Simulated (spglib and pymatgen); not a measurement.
Space group Imma (No. 74); a = 5.911 Å, b = 10.456 Å, c = 8.230 Å, α = 90.00°, β = 90.00°, γ = 90.00°

| atom | site | symmetry | x | y | z |
|---|---|---|---|---|---|
| Er | 4e | mm2 | 0.0000 | 0.2500 | 0.6529 |
| Al | 4c | .2/m. | 0.2500 | 0.2500 | 0.2500 |
| B | 8h | m.. | 0.0000 | 0.6674 | 0.0338 |
| B | 8h | m.. | 0.0000 | 0.1443 | 0.3749 |
| B | 8h | m.. | 0.0000 | 0.0903 | 0.1672 |
| B | 16j | 1 | 0.1622 | 0.5610 | 0.1624 |
| B | 16j | 1 | 0.2477 | 0.0800 | 0.0482 |

Question: Do the factor-group analysis of the Γ-point phonons.

Answer: Point group mmm, 32 atoms in the primitive cell, 96 modes. Γ = 13Ag + 9B1g + 10B2g + 13B3g + 10Au + 15B1u + 14B2u + 12B3u. Acoustic: B1u + B2u + B3u. IR active: 14B1u + 13B2u + 11B3u. Raman active: 13Ag + 9B1g + 10B2g + 13B3g. Silent: 10Au. (Labels as in phonopy's character tables, standard setting.)

The structure is the DFT-relaxed one (GGA, GGA+U or r2SCAN) of Materials Project entry mp-1198758. Analysis: spglib and pymatgen, 0.01 Å.
